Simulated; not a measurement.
# GaN (honeycomb monolayer): the gap under strain at three levels, part 4 of 4

Aim: how the gap of GaN (honeycomb monolayer) follows strain, by a semilocal functional, a hybrid and G0W0.

A semilocal functional, HSE06 and G0W0, plane waves, PAW. Known limits of the many-body steps: not at the basis limit; coarse mesh for a sheet; no spin-orbit coupling; bindings not settled in the k mesh.

So far. Step 23 (Uniaxial along y -1.0 %: G0W0): The gap on the mesh goes from 2.24 eV to 4.14 eV, a correction of +1.90 eV. Between the two edge states, bare exchange in place of the xc potential would open the gap by 7.84 eV, and correlation takes back 5.94 eV. Step 24 (Uniaxial along y -1.0 %: excitons): The lowest singlet stands at 2.990 eV, 1.343 eV under the least direct gap on its mesh.

### Step 25. Uniaxial along y -1.0 %: PBE+SOC

This step: DFT, PBE with spin-orbit coupling, plane waves, PAW; PAW set soft_1.

input.yaml

```yaml
crystal:
  lattice:
    - [3.2121603633, 0.0, 0.0]
    - [-1.6060801816, 2.7539943509, 0.0]
    - [0.0, 0.0, 23.2]
  atoms:
    - { symbol: Ga, position: [0.3326252779, 0.6652505558, 0.5] }
    - { symbol: "N", position: [0.6673747221, 0.3347494442, 0.5] }
  periodic: [true, true, false]
kpoints:
  mp_grid: { grid: [9, 9, 1] }
  band_path:
    path: [[0.0, 0.0, 0.0], [0.5, 0.0, 0.0], [0.3333333333, 0.3333333333, 0.0]]
    npoints: 1
hamiltonian:
  xc: pbe
  pseudopotentials: { kind: paw_fr, paw: { folder: soft_1 } }
scf:
  occupations: { method: fermi_dirac, width: 0.02 }
  n_extra_bands: 8
magnetization:
  noncollinear: true
  spin_orbit: true
output:
  eigenvalues: true
  write_density: true
  write_potential: true
  elf: true
  volumetric_format: npy
```

Launch:

```console
$ dft run input.yaml --threads 4 --pin off --max-ram 17510MiB --backend cpu --events-out ev --progress --plain --runs-dir out
```

Numbers of over 12 decimals in the logs are rounded to 6 here.

The program printed:

```text
[...]
Crystal: 2 atoms, lattice volume = 205.233 Å³
Basis set: ecut = 420 eV, 4037 PW (Γ)
Bands: 26, of which v1, the nominal top of the filled ones, is band 18 counted from 1 (17 counted from 0)
Symmetry: 4 space group operations + 4 with time reversal
[...]
k-points: 25 of 81 (time reversal used)
Projection manifold: j_resolved (fully-relativistic pseudo-atomic orbitals)
[...]
k-point 1: bands = [... 14 lower, -6.5060, -6.5060, -5.8512, -5.8512, -2.3454, -2.3454, -0.3457 (-0.3483°), -0.3457 (-0.3483°), ... 4 higher]
  k-point 2: bands = [... 14 lower, -7.1488, -7.1488, -6.4375, -6.4375, -1.3175, -1.3175, 0.0301 (0.0296°), 0.0301 (0.0296°), ... 4 higher]
  k-point 24: bands = [... 14 lower, -8.2173, -8.1550, -6.0160, -6.0124, -0.0068, -0.0066, 0.6805, 0.6846, ... 4 higher]
  ° read free of the cell's end (the report's vacuum.weakly_bound_levels)
[key lines of the parts left out:]
SCF converged after 8 iterations
Magnetization: |M| = 0.0000 μB,  M = (+0.0000, +0.0000, +0.0000) μB
Free energy (F): -4167.288472 eV
Fermi energy:    -4.159723 eV
```

It took 15 s on 4 threads of Arm Neoverse V1, shared host; peak memory 0.96 GiB; 58 s of CPU time.

This step gave:

```
gap                             : 2.239 eV
valence top at                  : K
conduction bottom at            : Γ
least direct gap                : 2.457 eV
ionisation potential (top face) : 5.285 eV
electron affinity (top face)    : 3.045 eV
```

The gap is that of PBE.

### Step 26. Uniaxial along y -1.0 %: HSE06

This step: DFT, HSE06, plane waves, PAW; PAW set soft_1.

input.yaml

```yaml
crystal:
  lattice:
    - [3.2121603633, 0.0, 0.0]
    - [-1.6060801816, 2.7539943509, 0.0]
    - [0.0, 0.0, 23.2]
  atoms:
    - { symbol: Ga, position: [0.3326252779, 0.6652505558, 0.5] }
    - { symbol: "N", position: [0.6673747221, 0.3347494442, 0.5] }
  periodic: [true, true, false]
kpoints:
  mp_grid: { grid: [6, 6, 1] }
  band_path:
    path: [[0.0, 0.0, 0.0], [0.5, 0.0, 0.0], [0.3333333333, 0.3333333333, 0.0]]
    npoints: 1
hamiltonian:
  xc: hse06
  pseudopotentials: { kind: paw, paw: { folder: soft_1 } }
scf:
  occupations: { method: fixed }
  n_extra_bands: 4
output:
  eigenvalues: true
```

The program printed:

```text
[...]
Crystal: 2 atoms, lattice volume = 205.233 Å³
Basis set: ecut = 420 eV, 4037 PW (Γ)
Bands: 13, of which v1, the nominal top of the filled ones, is band 9 counted from 1 (8 counted from 0)
Symmetry: 4 space group operations
[...]
k-points: 13 of 36 (time reversal used)
[...]
--- Band table (eV; the first three rows and the last of 13) ---
  k-point 0: bands = [... 5 lower, -20.2148, -8.7723, -6.2636, -6.1692, -2.5067, -0.3305, 0.0524, 0.7318]
  k-point 1: bands = [... 5 lower, -20.0013, -8.3011, -8.1031, -6.8208, -1.3438, 0.0924, 0.7209, 1.1893]
  k-point 2: bands = [... 5 lower, -19.3246, -10.9675, -7.7881, -7.1348, 0.1483, 0.5768, 2.1347, 2.4271]
  k-point 12: bands = [... 5 lower, -18.8070, -11.8762, -9.1119, -6.4167, 0.3550, 1.7507, 3.4814, 3.7228]
  the weakly bound empty levels are not read free of the cell's end (exact_exchange)
[key lines of the parts left out:]
Free energy (F): -4167.598556 eV
Fermi energy:    -5.996231 eV
```

It took 36 s on 4 threads; peak memory 2.9 GiB.

This step gave:

| Quantity | Value |
| --- | --- |
| gap | 3.490 eV |
| valence top at | K |
| conduction bottom at | Γ |
| least direct gap | 3.663 eV |
| ionisation potential (top face) | 5.996 eV |
| electron affinity (top face) | 2.507 eV |

The gap stands +1.25 eV against PBE.

### Step 27. Gaps under strain

Gaps in eV; G0W0 is the start's gap plus the shift on one mesh and one count of bands for all cells.

| strain | PBE | G0W0@PBE | PBE+SOC | HSE06 | change, PBE | change, G0W0@PBE | change, PBE+SOC | change, HSE06 |
| --- | --- | --- | --- | --- | --- | --- | --- | --- |
| unstrained | 2.16 | 4.03 | 2.15 | 3.41 | - | - | - | - |
| biaxial in xy -1.5 % | 2.41 | 4.35 | 2.41 | 3.65 | +0.258 | +0.312 | +0.258 | +0.240 |
| biaxial in xy -0.5 % | 2.24 | 4.14 | 2.24 | 3.49 | +0.088 | +0.110 | +0.088 | +0.083 |
| uniaxial along x -0.5 % | 2.20 | 4.09 | 2.20 | 3.45 | +0.044 | +0.056 | +0.044 | +0.042 |
| uniaxial along y -1.0 % | 2.24 | 4.14 | 2.24 | 3.49 | +0.087 | +0.108 | +0.087 | +0.082 |

Excitons, in eV (not settled in the k mesh, so the changes mean more than the values):

| strain | direct gap | lowest singlet | binding |
| --- | --- | --- | --- |
| unstrained | 4.309 | 2.981 | 1.329 |
| biaxial in xy -1.5 % | 4.519 | 3.143 | 1.376 |
| biaxial in xy -0.5 % | 4.386 | 3.041 | 1.345 |
| uniaxial along x -0.5 % | 4.322 | 2.986 | 1.336 |
| uniaxial along y -1.0 % | 4.334 | 2.990 | 1.343 |

### Step 28. Outcome

| Quantity | Value |
| --- | --- |
| unstrained | PBE 2.16, G0W0@PBE 4.03, PBE+SOC 2.15, HSE06 3.41 eV |
| biaxial in xy -1.5 % | PBE 2.41, G0W0@PBE 4.35, PBE+SOC 2.41, HSE06 3.65 eV |
| biaxial in xy -0.5 % | PBE 2.24, G0W0@PBE 4.14, PBE+SOC 2.24, HSE06 3.49 eV |
| uniaxial along x -0.5 % | PBE 2.20, G0W0@PBE 4.09, PBE+SOC 2.20, HSE06 3.45 eV |
| uniaxial along y -1.0 % | PBE 2.24, G0W0@PBE 4.14, PBE+SOC 2.24, HSE06 3.49 eV |

In words: Biaxial in xy -1.5 %: the G0W0@PBE gap changes by +0.31 eV. Biaxial in xy -0.5 %: the G0W0@PBE gap changes by +0.11 eV. Uniaxial along x -0.5 %: the G0W0@PBE gap changes by +0.06 eV. Uniaxial along y -1.0 %: the G0W0@PBE gap changes by +0.11 eV. The slope for biaxial xy strain is −0.208 eV for each per cent, between biaxial in xy -1.5 % and unstrained. The slope for uniaxial x strain is −0.111 eV for each per cent, between uniaxial along x -0.5 % and unstrained. The slope for uniaxial y strain is −0.108 eV for each per cent, between uniaxial along y -1.0 % and unstrained. PBE misses the unstrained G0W0@PBE gap by −1.88 eV but its changes by 0.054 eV at most. PBE+SOC misses the unstrained G0W0@PBE gap by −1.88 eV but its changes by 0.054 eV at most. HSE06 misses the unstrained G0W0@PBE gap by −0.63 eV but its changes by 0.072 eV at most. Levels are read on the mesh, at the zone's corners and at the band edges found on the unstrained path, so a valley that moves off them is missed. The count of screening plane waves jumps between cells, which leaves noise of a few hundredths of an eV in G0W0. The mesh in the plane is coarse for a sheet; gap and any exciton binding can still move on denser ones. The many-body steps are scalar-relativistic: spin-orbit coupling is not in them.

[Paths, hosts, dates, memory and timing lines, banners, echoed tables and standing remarks are left out of the program output.]

[Logs are printed without paths, hosts, clocks, repeated set-up lines and the standing remarks that a program may print on its own settings, such as how far it seeks lower states.]

[Runs of the session that timed out or met a known fault of the program may be left out.]

[Cells called generated may have been cut or substituted from an entry of the Crystallography Open Database or the Materials Project.]

[Hosts, paths, dates, database ids (printed as entryN), source tags and the programs' standing remarks are cut or masked in the printed files.]
